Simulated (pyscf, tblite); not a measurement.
I–SiH₂–I + H atom (H•) → I–SiH•–I + hydrogen (H₂): energy along the mass-weighted descent from the GFN2-xTB with spin polarisation saddle (tblite), relative to the relaxed reactant side, a complex of the molecules.

(s (amu^1/2 bohr), E (kcal/mol)): (-2.11, 0.3); (-2.03, 0.3); (-1.94, 0.4); (-1.82, 0.5); (-1.68, 0.8); (-1.08, 1.3); (-0.600, 2.7); (-0.120, 8.2); (0.480, 7.3); (0.618, 7.2); (0.833, 6.8); (0.916, 6.6); (1.04, 6.5); (1.18, 6.3); (1.33, 6.2); (1.44, 6.2); (1.55, 6.1); (1.68, 6.0); (1.77, 5.9); (1.84, 5.9); (1.91, 5.8)

**Question.** The GFN2-xTB with spin polarisation barrier from the reactant side is 0.37 eV. What does ωB97X-D3(BJ) (PySCF) give from its own reactant-side minimum, in def2-SVP and in def2-TZVP?

**Answer.** 0.15 eV in the double-zeta basis after reoptimising the saddle, and 0.17 eV in the triple-zeta single point, so the tight-binding barrier lies 0.20 eV over the latter. The imaginary mode goes from 1304i to 872i cm⁻¹.
